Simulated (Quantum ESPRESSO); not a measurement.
Field gradients of Rb₂LiScF₆ from the PAW reconstruction of the field gradient on a scalar-relativistic PBE ground state (a modified build of Quantum ESPRESSO, JTH datasets). The input of pw.x:

```
&CONTROL
  calculation = 'scf'
  prefix = 'x'
  pseudo_dir = './pseudo'
  outdir = './out'
  tprnfor = .true.
/
&SYSTEM
  ibrav = 0
  nat = 10
  ntyp = 4
  ecutwfc = 45
  ecutrho = 180
  occupations = 'fixed'
  nbnd = 41
/
&ELECTRONS
  conv_thr = 1e-11
/
ATOMIC_SPECIES
Rb 85.468 Rb.GGA_PBE-JTH.UPF
Li 6.940 Li.GGA_PBE-JTH.UPF
Sc 44.956 Sc.GGA_PBE-JTH.UPF
F 18.998 F.GGA_PBE-JTH.UPF
CELL_PARAMETERS angstrom
    0.000000000000     4.233525000000     4.233525000000
    4.233525000000     0.000000000000     4.233525000000
    4.233525000000     4.233525000000     0.000000000000
ATOMIC_POSITIONS crystal
Rb     0.250000000000     0.250000000000     0.250000000000
Rb     0.750000000000     0.750000000000     0.750000000000
Li     0.500000000000     0.500000000000     0.500000000000
Sc     0.000000000000     0.000000000000     0.000000000000
F      0.241900000000     0.241900000000     0.758100000000
F      0.758100000000     0.758100000000     0.241900000000
F      0.758100000000     0.241900000000     0.241900000000
F      0.241900000000     0.758100000000     0.758100000000
F      0.241900000000     0.758100000000     0.241900000000
F      0.758100000000     0.241900000000     0.758100000000
K_POINTS automatic
5 5 5 0 0 0
```
Geometry: a computed entry of the Materials Project; it was not checked against measured cells. It is Rb2LiScF6 in Fm-3m; whether this form has been observed was not checked. Stability against distortions was not tested. The run has no spin polarisation.

Vzz is the sum of three terms, each taken along its main axis: the smooth valence density, the ions (nucleus and frozen core) with the augmentation charges of all other spheres, and the all-electron minus smooth density in the atom's own sphere. The split hangs on the datasets.  Cores are frozen. Against all-electron runs on small test molecules, this scheme's |Vzz| missed by −6 to +4 % (−29 % in KF) on F.

| site | smooth valence density | ions and other spheres | own sphere | Vzz (a.u.) |
|---|---|---|---|---|
| F (atoms 5, 6, 7, 8, 9, 10) | -0.145 | 0.214 | [?] | [?] |

### Question
Fill in the missing entries.

### Answer

- F (atoms 5, 6, 7, 8, 9, 10), own sphere: 0.294
- F (atoms 5, 6, 7, 8, 9, 10), Vzz (a.u.): 0.363
